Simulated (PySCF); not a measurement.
Gas-phase reaction: 2 AlCl₃ + 6 H ⇌ 2 AlH₃ + 3 Cl₂

Computed with PySCF and rigid-rotor harmonic-oscillator thermochemistry at 1 bar. † marks an energy on the PBE0/def2-TZVP geometry and frequencies. Open shells (unrestricted): H (multiplicity 2); the rest are closed-shell singlets. B3LYP is the form with VWN-RPA correlation. AlH₃: computed as isolated molecules; such fragments, hydroxides, amides, oligomers or adducts are transient or little studied in the gas.

BLYP/def2-TZVP† gives ΔH°(298 K) = 26 kJ.

What do LDA/def2-TZVP†, ωB97M-V/def2-TZVP†, B3LYP/def2-TZVP† give?

LDA/def2-TZVP†: 17 kJ; ωB97M-V/def2-TZVP†: 127 kJ; B3LYP/def2-TZVP†: 59 kJ. For scale, ΔH°(298 K) is 26 kJ at this level, 127 kJ at ωB97M-V/def2-TZVP†, and runs from -474 to 519 kJ over the 20 levels computed.
